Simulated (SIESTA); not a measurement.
SIESTA run on a (001) slab of Te (cut from a parent of space group no. 152; 6 atoms in the cell): self-consistent single point.

Level of theory: LDA PW92, numerical atomic orbitals DZP, PseudoDojo LDA standard norm-conserving potentials (rewritten from UPF to PSML) (SIESTA 5.4.2).

The change in words: vacuum of 5 angstrom (first run: 14 Å). Reference geometry:
```
Te
1.0
    4.43770     0.00000     0.00000
   -2.21885     3.84316     0.00000
    0.00000     0.00000    23.83392
Te
6
Direct
  0.00000   0.26300   0.37622
  0.73700   0.73700   0.45874
  0.26300   0.00000   0.29370
  0.00000   0.26300   0.62378
  0.73700   0.73700   0.70630
  0.26300   0.00000   0.54126
```

Reference input (self-consistent single point, DFT, LDA PW92, numerical atomic orbitals DZP, PseudoDojo LDA standard norm-conserving potentials (rewritten from UPF to PSML)): XC.functional = LDA; XC.authors = PW92; potentials = PseudoDojo LDA standard; PAO.BasisSize = DZP; PAO.EnergyShift = 0.005 Ry; MeshCutoff = 300 Ry; kgrid.MonkhorstPack = 3 3 1; OccupationFunction = FD; ElectronicTemperature = 232.09 K; MaxSCFIterations = 150; SCF.Mixer.Method = Pulay; SCF.Mixer.Weight = 0.1. This run's input differs from it in these lines:

```diff
@@ -13,3 +13,3 @@
     -2.218850000    3.843161000    0.000000000
-     0.000000000    0.000000000   23.833915000
+     0.000000000    0.000000000   14.833921000
 %endblock LatticeVectors
@@ -17,8 +17,8 @@
 %block AtomicCoordinatesAndAtomicSpecies
-    -0.583557550    1.010751343    8.966795501  1
-     1.635292450    2.832409657   10.933617835  1
-     1.167115100    0.000000000    6.999997002  1
-    -0.583557550    1.010751343   14.867214834  1
-     1.635292450    2.832409657   16.833917998  1
-     1.167115100    0.000000000   12.900416335  1
+     3.854142450    1.010751343    4.466805125  1
+     1.635292450    2.832409657    6.433619877  1
+     1.167115100    0.000000000    2.500005208  1
+     3.854142450    1.010751343   10.367219712  1
+     1.635292450    2.832409657   12.333915792  1
+     1.167115100    0.000000000    8.400419794  1
 %endblock AtomicCoordinatesAndAtomicSpecies
```

Output (repeated stretches shortened):

```
        iscf     Eharris(eV)        E_KS(eV)     FreeEng(eV)     dDmax    Ef(eV) dHmax(eV)
   scf:    1   -17056.034365   -17061.762597   -17061.769539  0.714568 -4.493506  7.359380
   scf:    2   -17061.415766   -17064.038368   -17064.044449  0.194444 -4.328441  3.372666
   scf:    3   -17064.862967   -17064.677144   -17064.683363  0.056785 -4.452896  2.420964
   scf:    4   -17064.889498   -17064.861750   -17064.868072  0.069262 -4.559437  1.761984
   scf:    5   -17064.734882   -17064.856072   -17064.861319  0.075657 -4.556692  1.708055
   [... 8 lines left out ...]
   scf:   14   -17064.961770   -17064.961770   -17064.967906  0.000021 -4.609683  0.000387
   scf:   15   -17064.961770   -17064.961770   -17064.967906  0.000015 -4.609672  0.000272
   scf:   16   -17064.961770   -17064.961770   -17064.967906  0.000012 -4.609677  0.000208
   scf:   17   -17064.961770   -17064.961770   -17064.967906  0.000010 -4.609696  0.000074
SCF Convergence by DM+H criterion
max |DM_out - DM_in|         :     0.0000095537
max |H_out - H_in|      (eV) :     0.0000738276
SCF cycle converged after 17 iterations

Using DM_out to compute the final energy and forces

siesta: E_KS(eV) =           -17064.9618

siesta: E_KS - E_eggbox =    -17064.9618

siesta: Atomic forces (eV/Ang):
     1   -0.053680    0.729507   -0.733791
     2   -0.651086   -1.098607   -0.437896
     3    0.175894    0.064964    0.420798
     4   -0.604997    0.411499    0.733698
     5   -0.144239   -0.120107   -0.420551
     6    1.277072    0.014496    0.437752
   Tot   -0.001036    0.001752    0.000011
   Max    1.277072
   Res    0.587691    sqrt( Sum f_i^2 / 3N )
   Max    1.277072    constrained

   [... lines left out ...]
siesta: FreeEng =    -17064.967906
   [... lines left out ...]
siesta:     0.010766    0.000457    0.005606
siesta:     0.000457    0.010238    0.003239
siesta:     0.005606    0.003239    0.002183

siesta: Cell volume =        252.989490 Ang**3

siesta: Pressure (static):
siesta:                Solid            Molecule  Units
siesta:          -0.00008418         -0.00003555  Ry/Bohr**3
siesta:          -0.00772890         -0.00326444  eV/Ang**3
siesta:         -12.38306447         -5.23021368  kBar
```

The run converged in 17 iterations. Against the reference run the free energy goes down by 7.9 meV/atom, the largest force goes from 1.376 to 1.350 eV/Å and the gap on the mesh goes from 0.018 to 0.008 eV.

The starting cell has typed, rounded lattice constants, without a prior relaxation at this level. The slab is cut from that crystal, and its faces are unrelaxed. Its lattice was rescaled by up to half a per cent. Spin-orbit coupling is off. Spin polarisation is off, though cut faces can carry moments; a gap of a slab can lie between surface states. Values carry the incompleteness of an atom-centred basis. Forces in this geometry exceed 1 eV/Å.

Cost on one core of a shared machine: roughly 50 s.
